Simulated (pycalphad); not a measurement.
An equivalent pycalphad script:

```python
from pycalphad import Database, equilibrium, calculate, variables as v
import numpy as np
db = Database('COST507.tdb')
comps = ['AL', 'TA', 'VA']
phases = ['AL3M_D022', 'AL3TA2_H', 'AL3TA2_L', 'BCC_A2', 'FCC_A1', 'LIQUID', 'SIGMA']
eq = equilibrium(db, comps, phases, {v.X('TA'): 0.0076, v.T: np.arange(1850, 499, -75), v.P: 101325, v.N: 1}, output=['HM', 'SM'])
```

CALPHAD calculation (pycalphad, COST 507 light-alloy database (1999)), 1 atm. The data set is of 1999 and partly superseded. Phase fractions are per mole of atoms. Diffusion is slow at the low end, where real alloys seldom reach equilibrium.

Results at three of the temperatures:

```
T = 1700.00 K, P = 101325 Pa, N = 1 mol of atoms
G = -101484 J/mol, H = 52653 J/mol, S = 90.67 J/(mol K)  (SER reference)
chemical potentials (J/mol): Al -100734, Ta -199461
phase             fraction      x(Al)      x(Ta)
LIQUID              1.0000     0.9924     0.0076
```

```
T = 1550.00 K, P = 101325 Pa, N = 1 mol of atoms
G = -88101 J/mol, H = 47889 J/mol, S = 87.74 J/(mol K)  (SER reference)
chemical potentials (J/mol): Al -87370, Ta -183465
phase             fraction      x(Al)      x(Ta)
LIQUID              1.0000     0.9924     0.0076
```

```
T = 1400.00 K, P = 101325 Pa, N = 1 mol of atoms
G = -75179 J/mol, H = 43099 J/mol, S = 84.48 J/(mol K)  (SER reference)
chemical potentials (J/mol): Al -74465, Ta -168318
phase             fraction      x(Al)      x(Ta)
LIQUID              0.9990     0.9927     0.0073
AL3M_D022           0.0010     0.7500     0.2500
```

Changes of the phase set, refined by bisection:

| T (°C) | phases above | phases below |
|---|---|---|
| 1131.7 | LIQUID | AL3M_D022 + LIQUID |
| 660.8 | AL3M_D022 + LIQUID | AL3M_D022 + FCC_A1 |

Database names, with the compositions (at.%) that they take in these runs: AL3M_D022: Al 75 Ta 25. FCC_A1 is fcc.
